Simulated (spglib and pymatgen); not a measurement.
```cif
data_Cd16La64Ni16
_chemical_formula_sum 'La64 Cd16 Ni16'
_space_group_name_H-M_alt 'F-43m'
_space_group_IT_number 216
_space_group_name_Hall 'F -4 2 3'
_cell_length_a 14.15445
_cell_length_b 14.15445
_cell_length_c 14.15445
_cell_angle_alpha 90.000
_cell_angle_beta 90.000
_cell_angle_gamma 90.000
loop_
_atom_site_label
_atom_site_type_symbol
_atom_site_symmetry_multiplicity
_atom_site_Wyckoff_symbol
_atom_site_fract_x
_atom_site_fract_y
_atom_site_fract_z
_atom_site_occupancy
La1 La 16 e 0.34689 0.34689 0.34689 1
La2 La 24 f 0.00000 0.00000 0.19275 1
La3 La 24 g 0.25000 0.25000 0.56140 1
Cd1 Cd 16 e 0.57799 0.57799 0.57799 1
Ni1 Ni 16 e 0.14184 0.14184 0.14184 1
```

Task: Which lines does a powder of this crystal give with Fe Kα radiation (λ = 1.93735 Å)?

Result: Simulated powder pattern, Fe Kα, λ = 1.93735 Å (kinematic, ideal powder, no thermal factors, no anomalous dispersion; the 30 strongest lines at most, above 1 %, up to 2θ = 90°):

```csv
2θ (°),d (Å),I/Imax (%),hkl
13.62,8.172,2.2,(111)
31.77,3.539,2.1,(400)
34.71,3.247,28,(331)
39.18,2.889,57,(422)
41.66,2.724,100,(511)+(333)
45.55,2.502,28,(440)
47.77,2.393,6.7,(531)
48.49,2.359,1.1,(442)+(600)
53.33,2.159,2.8,(533)
56.61,2.043,2.4,(444)
58.51,1.982,6.1,(711)+(551)
59.14,1.963,2.0,(640)
61.61,1.891,1.6,(642)
63.43,1.843,6.9,(731)+(553)
68.14,1.729,12,(733)
68.71,1.716,2.5,(644)+(820)
71.00,1.668,48,(660)+(822)
72.69,1.634,13,(555)+(751)
77.14,1.554,2.9,(911)+(753)
81.51,1.484,2.1,(931)
84.22,1.445,2.2,(844)
85.83,1.423,17,(933)+(755)
86.37,1.415,2.1,(860)+(10 0 0)
88.52,1.388,7.6,(10 2 0)+(862)
```

Coordinates from mp-1211864 of the Materials Project (computed, not measured). By spglib and pymatgen, symprec 0.01 Å.
